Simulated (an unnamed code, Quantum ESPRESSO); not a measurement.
# Lattice dynamics of BN (P6_3/mmc) in two programs, part 2 of 4

Wanted: phonon bands, density of states and zone-centre response of BN (P6_3/mmc).

Quantum ESPRESSO 7.5; DFT LDA, scalar-relativistic, plane waves, PseudoDojo norm-conserving pseudopotentials.

So far. Step 2 (A probe with smearing): A gap of 4.3 eV opens on this mesh, so the crystal is taken as an insulator; the start stands at -3.6 GPa. Step 4 (Self-consistent run for the response): The cell stands at -0.24 GPa, close enough for stiff modes, while soft ones can move. The relaxed cell has a = 2.488, c = 6.415 Å (conventional setting).

The database entry behind the starting cell differs from later determinations by our own check (about 0.3 % short, minor phase), so it need not match the best structure at ambient conditions.

### 5. Linear response on the mesh

Linear response treats each wavevector in the unit cell, with no supercell; the 3×3×1 mesh fixes the range of the force constants to be had.

Contents of ph.in:

```
phonons
&INPUTPH
  prefix = 'x'
  outdir = './tmp'
  fildyn = 'x.dyn'
  tr2_ph = 1.0d-18
  epsil  = .true.
  ldisp  = .true.
  nq1    = 3
  nq2    = 3
  nq3    = 1
/
```

Launch:

```
$ OMP_NUM_THREADS=1 mpirun -n 4 ph.x -nk 4 -in ph.in > ph.out
```

Numbers of over 12 decimals in the logs are rounded to 6 here.

Output:

```text
[banners, grids, parts of the stress and lines that vanish by symmetry left out]
[banner, memory and clock lines left out]
Program PHONON v.7.5

[...]
Exchange-correlation= PW
                           (   1   4   0   0   0   0   0)
[...]
(   3 q-points):
[...]
kinetic-energy cut-off    =      72.0000  Ry
     charge density cut-off    =     288.0000  Ry
     convergence threshold     =      1.0E-18
[...]
Exchange-correlation= PW
                           (   1   4   0   0   0   0   0)
[...]
q = (   0.0000000   0.0000000   0.0000000 )
     25 Sym.Ops. (with q -> -q+G )
     G cutoff =  161.2513  (  19133 G-vectors)     FFT grid: ( 25, 25, 72)
     number of k points=    36
[...]
Mode symmetry, D_6h(6/mmm) point group:
[...]
Dielectric constant
[...]
End of electric fields calculation
          Dielectric constant in cartesian axis
          (       4.879100807      -0.000000000      -0.000000000 )
          (       0.000000000       4.879100807       0.000000000 )
          (       0.000000000      -0.000000000       2.901152913 )
          Effective charges (d Force / dE) in cartesian axis without acoustic sum rule applied (asr)
           atom    1  B     Mean Z*:        2.07979
      Ex  (        2.69782       -0.00000       -0.00000 )
      Ey  (        0.00000        2.69782       -0.00000 )
      Ez  (       -0.00000        0.00000        0.84372 )
           atom    2  B     Mean Z*:        2.07979
      Ex  (        2.69782       -0.00000        0.00000 )
      Ey  (       -0.00000        2.69782        0.00000 )
      Ez  (        0.00000       -0.00000        0.84372 )
           atom    3  N     Mean Z*:       -2.07973
      Ex  (       -2.69787       -0.00000        0.00000 )
      Ey  (       -0.00000       -2.69787        0.00000 )
      Ez  (        0.00000       -0.00000       -0.84347 )
           atom    4  N     Mean Z*:       -2.07973
      Ex  (       -2.69787       -0.00000        0.00000 )
      Ey  (       -0.00000       -2.69787       -0.00000 )
      Ez  (        0.00000       -0.00000       -0.84347 )
          Effective charges Sum: Mean:        0.00011
[...]
Effective charges (d Force / dE) in cartesian axis with asr applied:
           atom    1  B     Mean Z*:        2.07976
[...]
atom    2  B     Mean Z*:        2.07976
[...]
atom    3  N     Mean Z*:       -2.07976
[...]
atom    4  N     Mean Z*:       -2.07976
[...]
Representation #   1 mode #   1
[...]
End of self-consistent calculation
     Convergence has been achieved
     Representation #   2 mode #   2
[...]
End of self-consistent calculation
     Convergence has been achieved
     Representation #   3 modes #   3   4
[...]
End of self-consistent calculation
     Convergence has been achieved
     Representation #   4 modes #   5   6
[...]
End of self-consistent calculation
     Convergence has been achieved
     Representation #   5 mode #   7
[...]
Convergence has been achieved
     Representation #   6 mode #   8
[...]
Convergence has been achieved
     Representation #   7 modes #   9  10
[...]
Convergence has been achieved
     Representation #   8 modes #  11  12
[...]
Convergence has been achieved
[...]
Dielectric constant in cartesian axis
          (       4.879100807      -0.000000000      -0.000000000 )
          (       0.000000000       4.879100807       0.000000000 )
          (       0.000000000      -0.000000000       2.901152913 )
          Effective charges (d Force / dE) in cartesian axis without acoustic sum rule applied (asr)
           atom    1  B     Mean Z*:        2.07979
      Ex  (        2.69782       -0.00000       -0.00000 )
      Ey  (        0.00000        2.69782       -0.00000 )
      Ez  (       -0.00000        0.00000        0.84372 )
           atom    2  B     Mean Z*:        2.07979
      Ex  (        2.69782       -0.00000        0.00000 )
      Ey  (       -0.00000        2.69782        0.00000 )
      Ez  (        0.00000       -0.00000        0.84372 )
           atom    3  N     Mean Z*:       -2.07973
      Ex  (       -2.69787       -0.00000        0.00000 )
      Ey  (       -0.00000       -2.69787        0.00000 )
      Ez  (        0.00000       -0.00000       -0.84347 )
           atom    4  N     Mean Z*:       -2.07973
      Ex  (       -2.69787       -0.00000        0.00000 )
      Ey  (       -0.00000       -2.69787       -0.00000 )
      Ez  (        0.00000       -0.00000       -0.84347 )
          Effective charges Sum: Mean:        0.00011
[...]
Effective charges (d Force / dE) in cartesian axis with asr applied:
           atom    1  B     Mean Z*:        2.07976
[...]
atom    2  B     Mean Z*:        2.07976
[...]
atom    3  N     Mean Z*:       -2.07976
[...]
atom    4  N     Mean Z*:       -2.07976
[...]
Effective charges (d P / du) in cartesian axis
[...]
q = (    0.000000000   0.000000000   0.000000000 )
[...]
freq (    1) =      -0.037631 [THz] =      -1.255245 [cm-1]
     freq (    2) =      -0.037631 [THz] =      -1.255245 [cm-1]
     freq (    3) =       0.030798 [THz] =       1.027302 [cm-1]
     freq (    4) =       1.590938 [THz] =      53.067985 [cm-1]
     freq (    5) =       1.590938 [THz] =      53.067985 [cm-1]
     freq (    6) =       3.658033 [THz] =     122.018831 [cm-1]
     freq (    7) =      22.557262 [THz] =     752.429260 [cm-1]
     freq (    8) =      24.485937 [THz] =     816.762945 [cm-1]
     freq (    9) =      41.596669 [THz] =    1387.515512 [cm-1]
     freq (   10) =      41.596669 [THz] =    1387.515512 [cm-1]
     freq (   11) =      41.597383 [THz] =    1387.539354 [cm-1]
     freq (   12) =      41.597383 [THz] =    1387.539354 [cm-1]
[...]
Mode symmetry, D_6h(6/mmm) point group:
     freq (   1-   2) =         -1.3  [cm-1]   --> E_1u            I
     freq (   3-   3) =          1.0  [cm-1]   --> A_2u            I
     freq (   4-   5) =         53.1  [cm-1]   --> E_2g            R
     freq (   6-   6) =        122.0  [cm-1]   --> B_1g
     freq (   7-   7) =        752.4  [cm-1]   --> A_2u            I
     freq (   8-   8) =        816.8  [cm-1]   --> B_1g
     freq (   9-  10) =       1387.5  [cm-1]   --> E_2g            R
     freq (  11-  12) =       1387.5  [cm-1]   --> E_1u            I
[...]
Mode symmetry, C_2v (mm2)  point group:
[...]
Convergence has been achieved
[...]
Convergence has been achieved
[...]
Convergence has been achieved
[...]
Convergence has been achieved
[...]
Convergence has been achieved
[...]
Convergence has been achieved
[...]
q = (    0.000000000   0.384900179   0.000000000 )
[...]
freq (    1) =       6.297936 [THz] =     210.076541 [cm-1]
     freq (    2) =       6.509068 [THz] =     217.119154 [cm-1]
[...]
Mode symmetry, C_2v (mm2)  point group:
     freq (   1-   1) =        210.1  [cm-1]   --> B_2  D_4  S_4
     freq (   2-   2) =        217.1  [cm-1]   --> B_2  D_4  S_4
     freq (   3-   3) =        487.0  [cm-1]   --> B_1  D_3  S_3
     freq (   4-   4) =        490.3  [cm-1]   --> B_1  D_3  S_3
     freq (   5-   5) =        665.7  [cm-1]   --> B_2  D_4  S_4
     freq (   6-   6) =        710.0  [cm-1]   --> B_2  D_4  S_4
     freq (   7-   7) =        911.9  [cm-1]   --> A_1  D_1  S_1
     freq (   8-   8) =        914.5  [cm-1]   --> A_1  D_1  S_1
     freq (   9-   9) =       1309.3  [cm-1]   --> B_1  D_3  S_3
     freq (  10-  10) =       1310.6  [cm-1]   --> B_1  D_3  S_3
     freq (  11-  11) =       1436.9  [cm-1]   --> A_1  D_1  S_1
     freq (  12-  12) =       1474.6  [cm-1]   --> A_1  D_1  S_1
[...]
Mode symmetry, D_3h (-62m) point group:
[...]
Convergence has been achieved
[...]
Convergence has been achieved
     Representation #   3 mode #   3
[...]
Convergence has been achieved
     Representation #   4 mode #   4
[...]
Convergence has been achieved
     Representation #   5 modes #   5   6
[...]
Convergence has been achieved
     Representation #   6 modes #   7   8
[...]
Convergence has been achieved
     Representation #   7 modes #   9  10
[...]
End of self-consistent calculation
     Convergence has been achieved
     Representation #   8 modes #  11  12
[...]
End of self-consistent calculation
     Convergence has been achieved
[...]
q = (    0.333333333   0.577350269   0.000000000 )
[...]
freq (    5) =      26.210318 [THz] =     874.282115 [cm-1]
     freq (    6) =      26.357583 [THz] =     879.194347 [cm-1]
     freq (    7) =      32.222323 [THz] =    1074.820990 [cm-1]
     freq (    8) =      32.222323 [THz] =    1074.820990 [cm-1]
     freq (    9) =      35.992198 [THz] =    1200.570482 [cm-1]
     freq (   10) =      35.992198 [THz] =    1200.570482 [cm-1]
     freq (   11) =      39.040050 [THz] =    1302.235904 [cm-1]
     freq (   12) =      39.193674 [THz] =    1307.360254 [cm-1]
[...]
Mode symmetry, D_3h (-62m) point group:
     freq (   1-   2) =        327.3  [cm-1]   --> E''
     freq (   3-   4) =        579.0  [cm-1]   --> E''
     freq (   5-   5) =        874.3  [cm-1]   --> A'_2
     freq (   6-   6) =        879.2  [cm-1]   --> A'_1
     freq (   7-   8) =       1074.8  [cm-1]   --> E'
     freq (   9-  10) =       1200.6  [cm-1]   --> E'
     freq (  11-  11) =       1302.2  [cm-1]   --> A'_2
     freq (  12-  12) =       1307.4  [cm-1]   --> A'_1
```

Numbers from this step:

```yaml
miss_of_the_charge_sum_rule: 5.00e-4 e
largest_acoustic_frequency_at_the_zone_centre_before_the_sum_rule: -1.26 cm⁻¹
highest_optical_zone_centre_mode_no_lo_to_term: 1388 cm⁻¹
lowest_optical_zone_centre_mode: 53.07 cm⁻¹
mean_high_frequency_dielectric_constant: 4.220
largest_born_charge_in_size_third_of_the_trace: 2.080 e
lowest_mode_on_the_q_mesh_acoustic_ones_at_the_zone_centre_apart: 53.07 cm⁻¹
```

Frequencies (cm⁻¹) at each irreducible wavevector; negative means imaginary. Frequencies by wavevector:

| q (fractions) | star | mode 1 | mode 2 | mode 3 | mode 4 | mode 10 | mode 11 | mode 12 |
| --- | --- | --- | --- | --- | --- | --- | --- | --- |
| 0 0 0 | 1 | -1.26 | -1.26 | 1.03 | 53.07 | 1388 | 1388 | 1388 |
| 0 0.3333 0 | 6 | 210.1 | 217.1 | 487 | 490.4 | 1311 | 1437 | 1475 |
| 0.3333 0.3333 0 | 2 | 327.3 | 327.3 | 579 | 579 | 1201 | 1302 | 1307 |

Born charge (rows field, columns displacement), before the sum rule (e), principal values of the symmetric part by kind of site:

| atom | atoms with these values | low | middle | high | mean |
| --- | --- | --- | --- | --- | --- |
| B1 | 2 | 0.84 | 2.70 | 2.70 | 2.08 |
| N3 | 2 | -2.70 | -2.70 | -0.84 | -2.08 |

In full for B1:

```
2.70 0.00 0.00
0.00 2.70 0.00
0.00 0.00 0.84
```

High-frequency dielectric tensor:

```
4.88 0.00 0.00
0.00 4.88 0.00
0.00 0.00 2.90
```

The acoustic modes at Γ come out as far as 1.3 cm⁻¹ from zero, where they should vanish, a small numerical error; the Born charges miss their sum rule by 5.0e-4 e, which is good.

### 6. Fourier transform to real space

The dynamical matrices of the mesh are Fourier-transformed to force constants in real space, after the long-range dipole part is taken out.

Contents of q2r.in:

```
&INPUT
  fildyn = 'x.dyn'
  zasr   = 'simple'
  flfrc  = 'x.fc'
/
```

Launch:

```
$ q2r.x < q2r.in > q2r.out
```

Output:

```text
[banners, grids, parts of the stress and lines that vanish by symmetry left out]
[banner, memory and clock lines left out]
Program Q2R v.7.5

  reading grid info from file x.dyn0

  reading force constants from file x.dyn1
 macroscopic fields = T
   4.87910   0.00000   0.00000
  -0.00000   4.87910  -0.00000
[...]
na=            1
[...]
na=            2
[...]
na=            3
[...]
na=            4
[...]
-0.00000  -2.69787  -0.00000
   0.00000  -0.00000  -0.84347
  alpha Ewald:   0.559900
  nqs=            1
 q=   0.00000000  0.00000000  0.00000000
  reading force constants from file x.dyn2
  alpha Ewald:   0.559900
  nqs=            6
 q=   0.00000000  0.38490018  0.00000000
[...]
reading force constants from file x.dyn3
  alpha Ewald:   0.559900
  nqs=            2
 q=   0.33333333  0.57735027  0.00000000
 q=  -0.33333333 -0.57735027  0.00000000

      q-space grid ok, #points =    9

      fft-check success (sum of imaginary terms < 10^-12)
```

### 7. Dispersion

From the force constants any wavevector is cheap; points of the mesh come back as solved, but for the sum rule and, in polar crystals, the LO-TO term at Γ; the rest is interpolation.

Contents of matdyn.in:

```
&INPUT
  asr              = 'simple'
  flfrc            = 'x.fc'
  flfrq            = 'x.freq'
  flvec            = 'x.modes'
  q_in_band_form   = .true.
  q_in_cryst_coord = .true.
/
12
  0.0000000   0.0000000   0.0000000  12  ! GAMMA
  0.5000000   0.0000000   0.0000000  12  ! M
  0.3333333   0.3333333   0.0000000  12  ! K
  0.0000000   0.0000000   0.0000000  12  ! GAMMA
  0.0000000   0.0000000   0.5000000  12  ! A
  0.5000000   0.0000000   0.5000000  12  ! L
  0.3333333   0.3333333   0.5000000  12  ! H
  0.0000000   0.0000000   0.5000000   1  ! A
  0.5000000   0.0000000   0.5000000  12  ! L
  0.5000000   0.0000000   0.0000000   1  ! M
  0.3333333   0.3333333   0.5000000  12  ! H
  0.3333333   0.3333333   0.0000000   1  ! K
```

Launch:

```
$ matdyn.x -in matdyn.in > matdyn.out
```

Output:

```text
[banner, memory and clock lines left out]
Program MATDYN v.7.5

 mass for atomic type   1 not given; uses mass from file x.fc
 mass for atomic type   2 not given; uses mass from file x.fc
```

This step gave:

| Property | Result |
| --- | --- |
| lowest frequency on the path | -202.5 cm⁻¹ |

Matdyn.x, sum rule simple. The phonon branches at the labelled points (cm⁻¹):

| point | branch 1 | branch 2 | branch 3 | branch 4 | branch 9 | branch 10 | branch 11 | branch 12 |
| --- | --- | --- | --- | --- | --- | --- | --- | --- |
| Γ | 0 | 0 | 0 | 53 | 1388 | 1388 | 1388 | 1620 |
| halfway | 122 | 152 | 387 | 396 | 1342 | 1346 | 1449 | 1541 |
| M | 326 | 328 | 570 | 590 | 1262 | 1267 | 1306 | 1334 |
| halfway | 320 | 324 | 588 | 607 | 1249 | 1266 | 1298 | 1300 |
| K | 327 | 327 | 579 | 579 | 1201 | 1201 | 1302 | 1307 |
| halfway | 155 | 172 | 496 | 498 | 1338 | 1344 | 1436 | 1505 |
| Γ | 0 | 0 | 0 | 53 | 1388 | 1388 | 1388 | 1620 |
| halfway | -110 | -110 | 47 | 113 | 1386 | 1386 | 1389 | 1389 |
| A | -202 | -202 | 86 | 89 | 1382 | 1382 | 1392 | 1392 |
| halfway | 138 | 140 | 308 | 452 | 1340 | 1347 | 1394 | 1548 |
| L | 329 | 330 | 507 | 608 | 1264 | 1266 | 1314 | 1355 |
| halfway | 324 | 325 | 597 | 599 | 1262 | 1276 | 1300 | 1306 |
| H | 330 | 330 | 580 | 580 | 1208 | 1208 | 1305 | 1305 |
| halfway | 164 | 166 | 409 | 557 | 1338 | 1343 | 1374 | 1528 |
| A | -202 | -202 | 86 | 89 | 1382 | 1382 | 1392 | 1392 |
| jump to L | 329 | 330 | 507 | 608 | 1264 | 1266 | 1314 | 1355 |
| halfway | 327 | 329 | 552 | 601 | 1263 | 1267 | 1315 | 1322 |
| M | 326 | 328 | 570 | 590 | 1262 | 1267 | 1306 | 1334 |
| jump to H | 330 | 330 | 580 | 580 | 1208 | 1208 | 1305 | 1305 |
| halfway | 328 | 328 | 579 | 579 | 1201 | 1201 | 1303 | 1307 |
| K | 327 | 327 | 579 | 579 | 1201 | 1201 | 1302 | 1307 |

The path dips to 203i cm⁻¹ between the solved wavevectors, whose modes are all real, so the dip may come from the interpolation.

### 8. Density of states

Sums over the zone need many more wavevectors than were solved, so the interpolation is sampled on a dense mesh.

Contents of matdyn.in:

```
&INPUT
  asr    = 'simple'
  flfrc  = 'x.fc'
  dos    = .true.
  fldos  = 'x.dos'
  nk1    = 21
  nk2    = 21
  nk3    = 7
  deltaE = 1.0
/
```

Launch:

```
$ matdyn.x -in matdyn.in > matdyn.out
```

Output:

```text
[banner, memory and clock lines left out]
Program MATDYN v.7.5

 mass for atomic type   1 not given; uses mass from file x.fc
 mass for atomic type   2 not given; uses mass from file x.fc
```

This step gave:

- share of modes beyond 3i cm⁻¹ on the dense interpolated mesh: 0.0025

The phonon density of states has structure finer than the step of the table below, so its rows give means over 50 cm⁻¹, whole bins alone (the curve runs from -179 to 1614 cm⁻¹). Peaks (cm⁻¹: height): total 316.4: 0.0248, 613.5: 0.0227, 1075.5: 0.00813, 1306.5: 0.0433; B 613.5: 0.0169, 1306.5: 0.0255; N 316.4: 0.0216, 690.5: 0.00593, 1075.5: 0.00676, 1306.5: 0.0178.

Tetrahedra. The phonon density of states by wavenumber; means over each step; values in 1/cm⁻¹/cell:

| wavenumber (cm⁻¹) | total | B | N |
| --- | --- | --- | --- |
| -150 | 1.1e-4 | 4.6e-5 | 6.4e-5 |
| -100 | 1.5e-4 | 6.3e-5 | 8.1e-5 |
| -50 | 1.8e-4 | 7.7e-5 | 9.8e-5 |
| 0 | 6.1e-4 | 2.6e-4 | 3.5e-4 |
| 50 | 0.00180 | 7.5e-4 | 0.00106 |
| 100 | 0.00561 | 0.00227 | 0.00334 |
| 150 | 0.00624 | 0.00233 | 0.00391 |
| 200 | 0.00666 | 0.00223 | 0.00443 |
| 250 | 0.00825 | 0.00233 | 0.00592 |
| 300 | 0.0151 | 0.00261 | 0.0125 |
| 350 | 0.00518 | 0.00133 | 0.00385 |
| 400 | 0.00317 | 0.00139 | 0.00178 |
| 450 | 0.00383 | 0.00169 | 0.00214 |
| 500 | 0.00488 | 0.00217 | 0.00271 |
| 550 | 0.00669 | 0.00319 | 0.00350 |
| 600 | 0.0186 | 0.0138 | 0.00486 |
| 650 | 0.0145 | 0.00952 | 0.00496 |
| 700 | 0.0126 | 0.00747 | 0.00513 |
| 750 | 0.0106 | 0.00583 | 0.00476 |
| 800 | 0.00727 | 0.00365 | 0.00361 |
| 850 | 0.00331 | 0.00137 | 0.00195 |
| 900 | 0.00290 | 0.00112 | 0.00179 |
| 950 | 0.00303 | 0.00109 | 0.00194 |
| 1000 | 0.00367 | 0.00121 | 0.00246 |
| 1050 | 0.00549 | 0.00137 | 0.00412 |
| 1100 | 0.00564 | 9.7e-4 | 0.00467 |
| 1150 | 0.00331 | 4.0e-4 | 0.00290 |
| 1200 | 0.00161 | 0.00103 | 5.8e-4 |
| 1250 | 0.00732 | 0.00507 | 0.00226 |
| 1300 | 0.0255 | 0.0151 | 0.0104 |
| 1350 | 0.0190 | 0.0119 | 0.00718 |
| 1400 | 0.0129 | 0.00793 | 0.00496 |
| 1450 | 0.00550 | 0.00339 | 0.00211 |
| 1500 | 0.00318 | 0.00193 | 0.00125 |
| 1550 | 0.00422 | 0.00247 | 0.00175 |

### 9. Zone-centre analysis

A rigid shift of the crystal must cost nothing, but grids and finite bases break this; the acoustic sum rule is imposed before the matrix is diagonalised again. With Born charges the intensities follow, and the static dielectric tensor.

Contents of dynmat.in:

```
&INPUT
  fildyn = 'x.dyn1'
  asr    = 'simple'
  fileig = 'dynmat.eig'
  lperm  = .true.
/
```

Launch:

```
$ dynmat.x -in dynmat.in > dynmat.out
```

Output:

```text
[banner, memory and clock lines left out]
Program DYNMAT v.7.5

     Reading Dynamical Matrix from file x.dyn1
     ...Force constants read
     ...epsilon and Z* read
     A direction for q was not specified:TO-LO splitting will be absent

     Polarizability (A^3 units)
     multiply by 0.482332 for Clausius-Mossotti correction
        10.615617    0.000000    0.000000
        -0.000000   10.615617   -0.000000
        -0.000000    0.000000    5.202729

     IR activities are in (D/A)^2/amu units

# mode   [cm-1]    [THz]      IR
    1     -0.00   -0.0000    0.0000
    2     -0.00   -0.0000    0.0000
    3      0.00    0.0000    0.0000
    4     53.08    1.5914    0.0000
    5     53.08    1.5914    0.0000
    6    122.01    3.6579    0.0000
    7    752.43   22.5573    5.3820
    8    816.76   24.4859    0.0000
    9   1387.52   41.5967   55.0442
   10   1387.52   41.5967   55.0442
   11   1387.54   41.5974    0.0000
   12   1387.54   41.5974    0.0000

Electronic dielectric permittivity tensor (relative, adimensional)
         4.879101    0.000000    0.000000
        -0.000000    4.879101   -0.000000
        -0.000000    0.000000    2.901153

 ... with zone-center polar mode contributions
         6.652327   -0.000000    0.000000
        -0.000000    6.652327    0.000000
         0.000000    0.000000    3.490733

 [cm-1]
[end of the log left out, with the tail of the file of modes that dynmat.x writes under the same name]
```

This step gave:

| Property | Result |
| --- | --- |
| lowest optical zone-centre mode | 53.08 cm⁻¹ |
| mean static dielectric constant | 5.598 |

Unit eigenvectors of the mass-weighted matrix after the sum rule; no LO-TO term. The modes at Γ (shares of kinetic energy by element, %):

| mode | frequency (cm⁻¹) | B % | N % |
| --- | --- | --- | --- |
| 1 | 0.0 | 44 | 56 |
| 2 | 0.0 | 44 | 56 |
| 3 | 0.0 | 44 | 56 |
| 4 | 53.1 | 44 | 56 |
| 5 | 53.1 | 44 | 56 |
| 6 | 122.0 | 44 | 56 |
| 7 | 752.4 | 56 | 44 |
| 8 | 816.8 | 56 | 44 |
| 9 | 1387.5 | 56 | 44 |
| 10 | 1387.5 | 56 | 44 |
| 11 | 1387.5 | 56 | 44 |
| 12 | 1387.5 | 56 | 44 |

Displacements in mode 4 (53.1 cm⁻¹), the largest set to 1:
```
B1  -0.55 -1.00  0.00
B2   0.55  1.00  0.00
N3   0.55  1.00  0.00
N4  -0.55 -1.00  0.00
```

Displacements in mode 12 (1387.5 cm⁻¹), the largest set to 1:
```
B1  -0.03  1.00  0.00
B2   0.03 -1.00  0.00
N3  -0.03  0.77  0.00
N4   0.03 -0.77  0.00
```

Degenerate modes summed, no LO-TO term. Infrared lines, with heights relative to the strongest:

| position (cm⁻¹) | lines merged | IR intensity, relative |
| --- | --- | --- |
| 53 | 2 | 0.0 |
| 122 | 1 | 0.0 |
| 752 | 1 | 4.9 |
| 817 | 1 | 0.0 |
| 1388 | 4 | 100 |

Static dielectric tensor (ions relaxed, fixed cell):

```
6.65 0.00 0.00
0.00 6.65 0.00
0.00 0.00 3.49
```

The rule moves no optical mode by more than 0.1 cm⁻¹.

(Part 2 of 4 ends here.)

[Host names and launcher messages were left out of these logs when they were recorded.]

[Logs are printed without paths, hosts, clocks, repeated set-up lines and the standing remarks that a program may print on its own settings, such as how far it seeks lower states.]

[Hosts, paths, dates, database ids (printed as entryN), source tags and the programs' standing remarks are cut or masked in the printed files.]
